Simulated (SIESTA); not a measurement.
Worked example: self-consistent single point of ZnF₂ (P4_2/mnm, 6 atoms in the cell) in SIESTA.

Level of theory: GGA PBEsol, numerical atomic orbitals DZP, PseudoDojo PBEsol standard norm-conserving potentials (rewritten from UPF to PSML) in SIESTA 5.4.2.

```
ZnF2
1.0
    4.70000     0.00000     0.00000
    0.00000     4.70000     0.00000
    0.00000     0.00000     3.13000
Zn F
2 4
Direct
  0.00000   0.00000   0.00000
  0.50000   0.50000   0.50000
  0.30300   0.30300   0.00000
  0.80300   0.19700   0.50000
  0.19700   0.80300   0.50000
  0.69700   0.69700   0.00000
```

Reference input (self-consistent single point, DFT, GGA PBE, numerical atomic orbitals DZP, PseudoDojo PBE standard norm-conserving potentials (rewritten from UPF to PSML)): XC.functional = GGA; XC.authors = PBE; potentials = PseudoDojo PBE standard; PAO.BasisSize = DZP; PAO.EnergyShift = 0.005 Ry; MeshCutoff = 300 Ry; kgrid.MonkhorstPack = 5 5 7; OccupationFunction = FD; ElectronicTemperature = 0.01 eV; MaxSCFIterations = 150; SCF.Mixer.Method = Pulay; SCF.Mixer.Weight = 0.1. This run's input differs from it in these lines:

```diff
@@ -1,2 +1,2 @@
-# files in the folder: Zn.psml F.psml (PseudoDojo PBE standard)
+# files in the folder: Zn.psml F.psml (PseudoDojo PBEsol standard)
 SystemName  ZnF2
@@ -27,3 +27,3 @@
 XC.functional                GGA
-XC.authors                   PBE
+XC.authors                   PBEsol
 PAO.BasisSize                DZP
```

Output (repeated stretches shortened):

```
        iscf     Eharris(eV)        E_KS(eV)     FreeEng(eV)     dDmax    Ef(eV) dHmax(eV)
   scf:    1   -14018.638883   -14030.851171   -14030.851202  1.399793 -1.287532 20.400528
   scf:    2   -14042.509801   -14036.951953   -14036.951953  0.213395 -1.809830 15.435054
   scf:    3   -14047.088747   -14043.839590   -14043.839590  0.553173 -1.971545  2.486623
   scf:    4   -14043.456410   -14043.667860   -14043.667860  0.072796 -4.833425  4.251804
   scf:    5   -14043.907089   -14043.912556   -14043.912556  0.242971 -3.301427  1.702109
   [... 5 lines left out ...]
   scf:   11   -14043.967154   -14043.967154   -14043.967154  0.000179 -2.839919  0.001210
   scf:   12   -14043.967154   -14043.967154   -14043.967154  0.000063 -2.839805  0.000208
   scf:   13   -14043.967154   -14043.967154   -14043.967154  0.000020 -2.839916  0.000214
   scf:   14   -14043.967154   -14043.967154   -14043.967154  0.000009 -2.839864  0.000000
SCF Convergence by DM+H criterion
max |DM_out - DM_in|         :     0.0000094825
max |H_out - H_in|      (eV) :     0.0000001687
SCF cycle converged after 14 iterations

Using DM_out to compute the final energy and forces

siesta: E_KS(eV) =           -14043.9672

siesta: E_KS - E_eggbox =    -14043.9672

siesta: Atomic forces (eV/Ang):
     1   -0.000000   -0.000000    0.000000
     2   -0.000000    0.000000    0.000000
     3    0.005607    0.005607   -0.000000
     4    0.005607   -0.005607   -0.000000
     5   -0.005607    0.005607   -0.000000
     6   -0.005607   -0.005607   -0.000000
   Tot    0.000000    0.000000    0.000000
   Max    0.005607
   Res    0.003738    sqrt( Sum f_i^2 / 3N )
   Max    0.005607    constrained

   [... lines left out ...]
siesta: FreeEng =    -14043.967154
siesta: Cell volume =         69.141700 Ang**3
siesta:         -10.57379440        -10.66009928  kBar
   [... lines left out ...]
   4  7.458   1.880   0.004   2.066   1.910   2.066  -0.195  -0.099  -0.195
   [... 5 lines left out ...]

mulliken: Qtot =       68.000

Mulliken Atomic Populations:
Atom #   charge [q] valence [e]  Species
     1     0.916467   19.083533  Zn
     2     0.916467   19.083533  Zn
     3    -0.458233    7.458233  F
     4    -0.458233    7.458233  F
     5    -0.458233    7.458233  F
     6    -0.458233    7.458233  F
 Total    -0.000000
```

The run converged in 14 iterations. Against the reference run the pressure goes from 4.73 to -1.06 GPa, the largest force goes from 0.038 to 0.008 eV/Å and the gap on the mesh goes from 4.329 to 4.171 eV.

The starting cell has typed, rounded lattice constants, without a prior relaxation at this level. Values carry the incompleteness of an atom-centred basis.
